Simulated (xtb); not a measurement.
Input file for xtb: GFN2-xTB on C2H2 (SMILES [C]=C), a point of a bond scan (R = 3.480 Å).

```
$ xtb mol.xyz --gfn 2 --sp --chrg 0 --uhf 0
4

C     -0.43460283     0.06538918     0.17880893
C      0.74775427    -0.11250512    -0.30764904
H     -0.96878296     2.39317891     2.70937181
H     -1.27737453    -0.51012788    -0.19656920
```

Output:

```
[...]
           -------------------------------------------------
          |                Calculation Setup                |
           -------------------------------------------------



molecular fragmentation (1/2 indicates fragments):
1121
# atoms in fragment 1/2:     3     1
 fragment masses (1/2) :       25.03        1.01
CMA distance (Bohr)    :   7.270
constraining FC (au)   :  0.0500

           -------------------------------------------------
          |                 G F N 2 - x T B                 |
           -------------------------------------------------

        Reference                      10.1021/acs.jctc.8b01176
      * Hamiltonian:
        H0-scaling (s, p, d)           1.850000    2.230000    2.230000
        zeta-weighting                 0.500000
      * Dispersion:
        s8                             2.700000
        a1                             0.520000
        a2                             5.000000
        s9                             5.000000
      * Repulsion:
        kExp                           1.500000    1.000000
        rExp                           1.000000
      * Coulomb:
        alpha                          2.000000
        third order                    shell-resolved
        anisotropic                    true
        a3                             3.000000
        a5                             4.000000
        cn-shift                       1.200000
        cn-exp                         4.000000
        max-rad                        5.000000


          ...................................................
          :                      SETUP                      :
          :.................................................:
          :  # basis functions                  10          :
          :  # atomic orbitals                  10          :
          :  # shells                            6          :
          :  # electrons                        10          :
          :  max. iterations                   250          :
          :  Hamiltonian                  GFN2-xTB          :
          :  restarted?                      false          :
          :  GBSA solvation                  false          :
          :  PC potential                    false          :
          :  electronic temp.          300.0000000     K    :
          :  accuracy                    1.0000000          :
          :  -> integral cutoff          0.2500000E+02      :
          :  -> integral neglect         0.1000000E-07      :
          :  -> SCF convergence          0.1000000E-05 Eh   :
          :  -> wf. convergence          0.1000000E-03 e    :
          :  Broyden damping             0.4000000          :
          :  net charge                          0          :
          :  unpaired electrons                  0          :
          ...................................................

 iter      E             dE          RMSdq      gap      omega  full diag
   1     -4.6380351 -0.463804E+01  0.119E+01    1.23       0.0  T
   2     -4.0484762  0.589559E+00  0.141E+01    4.21       1.0  T
   3     -4.6667492 -0.618273E+00  0.995E+00    1.36       1.0  T
   4     -4.7037729 -0.370237E-01  0.835E+00    0.33       1.0  T
   5     -4.6887481  0.150248E-01  0.793E+00    2.16       1.0  T
   6     -4.6895984 -0.850220E-03  0.739E+00    1.01       1.0  T
   7     -4.6879797  0.161868E-02  0.746E+00    1.14       1.0  T
   8     -4.7085660 -0.205863E-01  0.875E+00    1.04       1.0  T
   9     -4.7136086 -0.504256E-02  0.806E+00    1.07       1.0  T
  10     -4.7140173 -0.408776E-03  0.761E+00    1.09       1.0  T
  11     -4.6998116  0.142057E-01  0.706E+00    0.59       1.0  T
  12     -4.7450989 -0.452873E-01  0.691E+00    0.30       1.0  T
  13     -4.6940044  0.510945E-01  0.741E+00    1.24       1.0  T
  14     -4.7521234 -0.581190E-01  0.636E+00    0.22       1.0  T
  15     -4.7455399  0.658344E-02  0.645E+00    0.23       1.0  T
  16     -4.7204355  0.251044E-01  0.744E+00    0.88       1.0  T
  17     -4.7101513  0.102842E-01  0.688E+00    0.38       1.0  T
  18     -4.7241819 -0.140306E-01  0.728E+00    0.60       1.0  T
  19     -4.7315844 -0.740246E-02  0.661E+00    0.26       1.0  T
  20     -4.7259190  0.566544E-02  0.724E+00    0.54       1.0  T
  21     -5.0293768 -0.303458E+00  0.583E-01    0.07       1.0  T
  22     -4.7495047  0.279872E+00  0.686E+00    0.27       1.0  T
  23     -4.7228257  0.266790E-01  0.733E+00    0.65       1.0  T
  24     -4.9315885 -0.208763E+00  0.384E+00    0.11       1.0  T
  25     -4.7390007  0.192588E+00  0.700E+00    0.33       1.0  T
  26     -4.7994101 -0.604094E-01  0.580E+00    0.17       1.0  T
  27     -4.7333262  0.660840E-01  0.709E+00    0.38       1.0  T
  28     -4.7417249 -0.839873E-02  0.648E+00    0.24       1.0  T
  29     -4.7392826  0.244232E-02  0.699E+00    0.32       1.0  T
  30     -4.7236330  0.156496E-01  0.670E+00    0.29       1.0  T
  31     -4.7501005 -0.264675E-01  0.684E+00 
[...]
-0.120519E+00  0.466E+00    0.12       1.0  T
  68     -4.8235459  0.731245E-01  0.549E+00    0.15       1.0  T
  69     -4.8893114 -0.657655E-01  0.479E+00    0.12       1.0  T
  70     -4.9098693 -0.205579E-01  0.422E+00    0.11       1.0  T
  71     -4.9158275 -0.595816E-02  0.431E+00    0.11       1.0  T
  72     -5.0113616 -0.955341E-01  0.174E+00    0.08       1.0  T
  73     -4.9654259  0.459356E-01  0.323E+00    0.09       1.0  T
  74     -5.0245956 -0.591696E-01  0.103E+00    0.07       1.0  T
  75     -5.0177831  0.681250E-02  0.146E+00    0.08       1.0  T
  76     -5.0116264  0.615666E-02  0.176E+00    0.08       1.0  T
  77     -5.0262311 -0.146047E-01  0.905E-01    0.07       1.0  T
  78     -5.0250807  0.115046E-02  0.998E-01    0.07       1.0  T
  79     -5.0278948 -0.281412E-02  0.750E-01    0.07       1.0  T
  80     -5.0291221 -0.122735E-02  0.611E-01    0.07       1.0  T
  81     -5.0302000 -0.107783E-02  0.457E-01    0.07       1.0  T
  82     -5.0307724 -0.572434E-03  0.348E-01    0.07       1.0  T
  83     -5.0311875 -0.415127E-03  0.240E-01    0.07       1.0  T
  84     -5.0313655 -0.177965E-03  0.174E-01    0.07       1.0  T
  85     -5.0314884 -0.122919E-03  0.108E-01    0.07       1.0  T
  86     -5.0315253 -0.369203E-04  0.780E-02    0.07       1.0  T
  87     -5.0315548 -0.294980E-04  0.399E-02    0.07       1.3  T
  88     -5.0315584 -0.357023E-05  0.324E-02    0.07       1.5  T
  89     -5.0315651 -0.669965E-05  0.576E-03    0.07       8.7  T
  90     -5.0315638  0.129264E-05  0.152E-02    0.07       3.3  T
  91     -5.0315652 -0.141000E-05  0.392E-03    0.07      12.7  T
  92     -5.0315653 -0.430639E-07  0.297E-03    0.07      16.8  T
  93     -5.0315653 -0.533760E-07  0.836E-04    0.07      59.8  T
  94     -5.0315653 -0.289370E-08  0.508E-04    0.07      98.3  T

   *** convergence criteria satisfied after 94 iterations ***

         #    Occupation            Energy/Eh            Energy/eV
      -------------------------------------------------------------
         1        2.0000           -0.6348329             -17.2747
         2        2.0000           -0.5399851             -14.6937
         3        2.0000           -0.4585589             -12.4780
         4        2.0000           -0.4384573             -11.9310
         5        1.6042           -0.3990794             -10.8595 (HOMO)
         6        0.3958           -0.3964205             -10.7872 (LUMO)
         7                         -0.2699525              -7.3458
         8                         -0.2207152              -6.0060
         9                          0.1994619               5.4276
        10                          0.6140604              16.7094
      -------------------------------------------------------------
                  HL-Gap            0.0026589 Eh            0.0724 eV
             Fermi-level           -0.3977500 Eh          -10.8233 eV

 SCC (total)                   0 d,  0 h,  0 min,  0.013 sec
 SCC setup                      ...        0 min,  0.000 sec (  1.035%)
 Dispersion                     ...        0 min,  0.000 sec (  0.303%)
 classical contributions        ...        0 min,  0.000 sec (  0.183%)
 integral evaluation            ...        0 min,  0.000 sec (  1.556%)
 iterations                     ...        0 min,  0.012 sec ( 94.306%)
 molecular gradient             ...        0 min,  0.000 sec (  2.060%)
 printout                       ...        0 min,  0.000 sec (  0.454%)

         :::::::::::::::::::::::::::::::::::::::::::::::::::::
         ::                     SUMMARY                     ::
         :::::::::::::::::::::::::::::::::::::::::::::::::::::
         :: total energy              -4.951250538901 Eh    ::
         :: gradient norm              0.151347544153 Eh/a0 ::
         :: HOMO-LUMO gap              0.072352590474 eV    ::
         ::.................................................::
         :: SCC energy                -5.031565077014 Eh    ::
         :: -> isotropic ES           -0.004551270145 Eh    ::
         :: -> anisotropic ES          0.001154489329 Eh    ::
         :: -> anisotropic XC          0.006023761323 Eh    ::
         :: -> dispersion             -0.000780812693 Eh    ::
         :: repulsion energy           0.080314538113 Eh    ::
         :: add. restraining           0.000000000000 Eh    ::
         :: total charge               0.000000000000 e     ::
         :::::::::::::::::::::::::::::::::::::::::::::::::::::

           -------------------------------------------------
          |                Property Printout                |
Note: The following floating-point exceptions are signalling: IEEE_UNDERFLOW_FLAG IEEE_DENORMAL
normal termination of xtb
           -------------------------------------------------

    * Orbital Energies and Occupations

         #    Occupation            Energy/Eh            Energy/eV
      -------------------------------------------------------------
         1        2.0000           -0.6348329             -17.2747
         2        2.0000           -0.5399851             -14.6937
         3        2.0000           -0.4585589             -12.4780
         4        2.0000           -0.4384573             -11.9310
         5        1.6042           -0.3990794             -10.8595 (HOMO)
         6        0.3958           -0.3964205             -10.7872 (LUMO)
         7                         -0.2699525              -7.3458
         8                         -0.2207152              -6.0060
         9                          0.1994619               5.4276
        10                          0.6140604              16.7094
      -------------------------------------------------------------
                  HL-Gap            0.0026589 Eh            0.0724 eV
             Fermi-level           -0.3977500 Eh          -10.8233 eV

     #   Z          covCN         q      C6AA      α(0)
     1   6 C        1.906    -0.056    32.609     9.222
     2   6 C        0.981    -0.084    38.562    10.430
     3   1 H        0.000     0.015     6.994     4.836
     4   1 H        0.925     0.124     1.579     1.965

 Mol. C6AA /au·bohr⁶  :        249.588456
 Mol. C8AA /au·bohr⁸  :       6019.207541
 Mol. α(0) /au        :         26.453137


Wiberg/Mayer (AO) data.
largest (>0.10) Wiberg bond orders for each atom

 ---------------------------------------------------------------------------
     #   Z sym  total        # sym  WBO       # sym  WBO       # sym  WBO
 ---------------------------------------------------------------------------
     1   6 C    3.688 --     2 C    2.706     4 H    0.877     3 H    0.105
     2   6 C    3.018 --     1 C    2.706     3 H    0.246
     3   1 H    0.365 --     2 C    0.246     1 C    0.105
     4   1 H    0.957 --     1 C    0.877
 ---------------------------------------------------------------------------

Topologies differ in total number of bonds
Writing topology from bond orders to xtbtopo.mol

molecular dipole:
                 x           y           z       tot (Debye)
 q only:       -0.401      -0.040       0.062
   full:       -0.576      -0.053       0.093       1.489
molecular quadrupole (traceless):
                xx          xy          yy          xz          yz          zz
 q only:        0.168       0.291      -0.054       0.080       0.577      -0.115
  q+dip:        1.844       0.657      -0.906      -0.308       0.946      -0.938
   full:        0.667       0.857      -0.199       0.392       0.845      -0.467


           -------------------------------------------------
          | TOTAL ENERGY               -4.951250538901 Eh   |
          | GRADIENT NORM               0.151347544153 Eh/α |
          | HOMO-LUMO GAP               0.072352590474 eV   |
           -------------------------------------------------

------------------------------------------------------------------------
------------------------------------------------------------------------
 total:
 SCF:
```

The run finished.

Cost: around 0.06 core-seconds (rough).
